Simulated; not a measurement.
One thermal frame of Al (fcc), cell Al108, begun in the crystal structure [in the run: it stayed crystalline; mean temperature 297 K (target 300 K); density 2.66 g/cm³], 300 K, computed (plane waves, PAW) at several levels on the same positions and k-sampling (one point, (1/4, 1/4, 1/4)); no spin polarisation or spin-orbit coupling.

The frame comes from MD with PBE. The base level is PBE (cutoff 420 eV), whose static pressure on this k-sampling is -0.4 GPa. On the run's last frame a denser k-mesh moved the forces by 0.026 eV/Å rms, the static pressure by 0.13 GPa and the free energy by -4 meV/atom, which is about how far such values are converged. That check is the base level's. Differences between levels on one k-sampling err less than the absolute values. Cutoffs of the other levels: 500 eV for r2SCAN, the files' default (420 eV for most) otherwise. Volume per atom 16.84 Å³.

```json
[
 {"level": "PBE", "static pressure less the base's (GPa)": "0", "rms force change from the base (eV/Å)": "0", "cost": "(base)"},
 {"level": "r2SCAN", "static pressure less the base's (GPa)": "-2.8", "rms force change from the base (eV/Å)": "0.02", "cost": "(not compared)"}
]
```

The program is a first-principles code.
